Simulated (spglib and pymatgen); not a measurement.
Space group Fm-3m (No. 225); a = b = c = 6.022 Å, α = β = γ = 90.00°

```csv
atom,site,symmetry,x,y,z
Li,4a,m-3m,0.0000,0.0000,0.0000
Zn,8c,-43m,0.2500,0.2500,0.2500
Zn,4b,m-3m,0.5000,0.5000,0.5000
```

Question: Generate every atomic position in the conventional cell.

Answer: 16 atoms, in fractional coordinates:

| atom | x | y | z |
|---|---|---|---|
| Li | 0.0000 | 0.0000 | 0.0000 |
| Li | 0.0000 | 0.5000 | 0.5000 |
| Li | 0.5000 | 0.0000 | 0.5000 |
| Li | 0.5000 | 0.5000 | 0.0000 |
| Zn | 0.2500 | 0.2500 | 0.2500 |
| Zn | 0.2500 | 0.2500 | 0.7500 |
| Zn | 0.2500 | 0.7500 | 0.2500 |
| Zn | 0.2500 | 0.7500 | 0.7500 |
| Zn | 0.7500 | 0.2500 | 0.2500 |
| Zn | 0.7500 | 0.2500 | 0.7500 |
| Zn | 0.7500 | 0.7500 | 0.2500 |
| Zn | 0.7500 | 0.7500 | 0.7500 |
| Zn | 0.0000 | 0.0000 | 0.5000 |
| Zn | 0.0000 | 0.5000 | 0.0000 |
| Zn | 0.5000 | 0.0000 | 0.0000 |
| Zn | 0.5000 | 0.5000 | 0.5000 |

Structure: Materials Project mp-865907, relaxed with DFT. Worked out with spglib and pymatgen to 0.01 Å.
